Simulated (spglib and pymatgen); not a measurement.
# SmCrGe3 in P6₃/mmc

Space group P6₃/mmc (No. 194); a = 6.133 Å, b = 6.133 Å, c = 5.714 Å, α = 90.00°, β = 90.00°, γ = 120.00°

```
atom  site  symmetry       x       y       z
----  ----  --------  ------  ------  ------
Sm      2d      -6m2  0.6667  0.3333  0.2500
Cr      2a      -3m.  0.0000  0.0000  0.0000
Ge      6h       mm2  0.1924  0.3848  0.2500
```

The cell is strained by +2 % along [001]; perpendicular directions and fractional coordinates are kept.

Question: Give the symmetry of the changed crystal and its independent sites.

Answer: Hexagonal, point group 6/mmm (order 24, from 24), Pearson symbol hP10. Geometry alone; nothing is said of energy. Sites in one of the equivalent settings:

Space group P6₃/mmc (No. 194); a = b = 6.133 Å, c = 5.828 Å, α = β = 90.00°, γ = 120.00°

| atom | site | symmetry | x | y | z |
|---|---|---|---|---|---|
| Sm | 2d | -6m2 | 0.6667 | 0.3333 | 0.2500 |
| Cr | 2a | -3m. | 0.0000 | 0.0000 | 0.0000 |
| Ge | 6h | mm2 | 0.1924 | 0.3848 | 0.2500 |

Coordinates from mp-13009 of the Materials Project (computed, not measured). Analysis: spglib and pymatgen, 0.01 Å.
